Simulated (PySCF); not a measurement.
Gas-phase reaction: 2 GeHCl + 3 H₂ → Ge₂H₆ + 2 HCl

Energies from PySCF, thermal terms from the rigid-rotor harmonic-oscillator model, ideal gas at 1 bar. † marks an energy on the PBE0/def2-TZVP geometry and frequencies. MP2 and CCSD(T) freeze the core. All species are closed-shell singlets. Ge: all electrons, no relativistic terms. GeHCl: computed as isolated molecules; such fragments, hydroxides, amides, oligomers or adducts are transient or little studied in the gas. MP2 isn't extrapolated to the basis-set limit. CCSD(T) isn't extrapolated to the basis-set limit.

| level | ΔH°(298 K), kJ |
|---|---|
| BLYP/def2-TZVP† | -56 |
| CCSD(T)/def2-SVP† | [?] |
| CCSD(T)/def2-TZVPP† | [?] |
| M06-2X/def2-TZVP† | [?] |
| MP2/def2-TZVPP† | [?] |
| PBE/def2-TZVP† | -120 |
| PBE0/def2-QZVP† | -162 |
| PBE0/def2-SVP† | -180 |
| LDA/def2-TZVP† | -209 |
| ωB97M-V/def2-TZVP† | -127 |

Q: Fill in the missing entries.

A: 
- CCSD(T)/def2-SVP†, ΔH°(298 K), kJ: -178
- CCSD(T)/def2-TZVPP†, ΔH°(298 K), kJ: -172
- M06-2X/def2-TZVP†, ΔH°(298 K), kJ: -97
- MP2/def2-TZVPP†, ΔH°(298 K), kJ: -176
